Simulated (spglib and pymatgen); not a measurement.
Simulated powder pattern, Cu Kα1, λ = 1.54056 Å (kinematic, ideal powder, no thermal factors, no anomalous dispersion; the 14 strongest lines at most, above 1 %, up to 2θ = 90°):

```tsv
2θ (°)	I/Imax (%)
28.99	100
30.73	16
34.95	19
47.22	29
50.27	12
53.57	17
59.07	24
60.08	11
75.05	7.1
76.52	12
81.19	5.0
82.07	4.6
84.37	4.8
88.16	4.1
```

### Question
Pick the candidate that matches the pattern.
A. LaAgO2, R-3m, hexagonal axes (No. 166), a = b = 3.8152 Å, c = 18.4265 Å, α = β = 90.00°, γ = 120.00°
B. AgRuO4, I4₁/a, origin choice 1 (No. 88), a = b = 5.1297 Å, c = 11.6280 Å, α = β = γ = 90.00°
C. Na2RuO3, C2/m (No. 12), a = 5.3560 Å, b = 9.4103 Å, c = 5.5650 Å, α = γ = 90.00°, β = 108.97°
D. FeAgO2, R-3m, hexagonal axes (No. 166), a = b = 2.9078 Å, c = 18.3819 Å, α = β = 90.00°, γ = 120.00°

### Answer
B, AgRuO4, I4₁/a, origin choice 1 (No. 88), a = b = 5.1297 Å, c = 11.6280 Å, α = β = γ = 90.00°

Other candidates: Na2RuO3, DFT-relaxed, Materials Project mp-37255; LaAgO2, DFT-relaxed, Materials Project mp-753260; FeAgO2, DFT-relaxed, Materials Project mp-19225.

Coordinates from mp-761035 of the Materials Project (computed, not measured). (spglib and pymatgen; tolerance 0.01 Å.)
